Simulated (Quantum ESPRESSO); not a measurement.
Field gradients of Sr₂MgH₆ from the PAW reconstruction of the field gradient on a scalar-relativistic PBE ground state (a modified build of Quantum ESPRESSO, JTH datasets). The input of pw.x:

```
&CONTROL
  calculation = 'scf'
  prefix = 'x'
  pseudo_dir = './pseudo'
  outdir = './out'
  tprnfor = .true.
/
&SYSTEM
  ibrav = 0
  nat = 9
  ntyp = 3
  ecutwfc = 60
  ecutrho = 240
  occupations = 'fixed'
  nbnd = 22
/
&ELECTRONS
  conv_thr = 1e-11
/
ATOMIC_SPECIES
Sr 87.620 Sr.GGA_PBE-JTH.UPF
Mg 24.305 Mg.GGA_PBE-JTH.UPF
H 1.008 H.GGA_PBE-JTH.UPF
CELL_PARAMETERS angstrom
    5.530194340129     0.000000000000     0.000000000000
   -2.765097170064     4.789288786417     0.000000000000
    0.000000000000     0.000000000000     4.104700600000
ATOMIC_POSITIONS crystal
Sr     0.666667000000     0.333333000000     0.262255787800
Sr     0.333333666667     0.666666333333     0.737744212200
Mg     0.000000333333    -0.000000333333     0.000000000000
H      0.822332918933     0.644664837867     0.762928493500
H      0.177667747733     0.355334495467     0.237071506500
H      0.355335162133     0.177667081067     0.762928493500
H      0.644665504533     0.822332252267     0.237071506500
H      0.822332918933     0.177667081067     0.762928493500
H      0.177667747733     0.822332252267     0.237071506500
K_POINTS automatic
5 5 6 0 0 0
```
The cell was made here from a computed Materials Project entry: strained by -2 % along the unique axis and by +1 % across it, atoms relaxed (PBE without dispersion, pw.x of Quantum ESPRESSO, symmetry kept). The parent is Sr2MgH6 in P-3m1; whether this form has been observed was not checked. Stability against distortions was not tested.

Vzz is the sum of three terms, each taken along its main axis: the smooth valence density, the ions (nucleus and frozen core) with the augmentation charges of all other spheres, and the all-electron minus smooth density in the atom's own sphere. The split hangs on the datasets.  Cores are frozen. Against all-electron runs on small test molecules, this scheme's |Vzz| missed by −3 to +1 % on H. Sr, Mg had no test against all-electron runs.

```csv
site,smooth valence density,ions and other spheres,own sphere,Vzz (a.u.)
"Sr (atoms 1, 2)",-0.027,0.021,___,___
Mg (atom 3),0.124,-0.116,___,___
"H (atoms 4, 5, 6, 7, 8, 9)",-0.043,0.074,___,___
```

Question: Fill in the missing entries.

Answer: 
- Sr (atoms 1, 2), own sphere: -0.448
- Sr (atoms 1, 2), Vzz (a.u.): -0.454
- Mg (atom 3), own sphere: 0.106
- Mg (atom 3), Vzz (a.u.): 0.114
- H (atoms 4, 5, 6, 7, 8, 9), own sphere: 0.000
- H (atoms 4, 5, 6, 7, 8, 9), Vzz (a.u.): 0.031
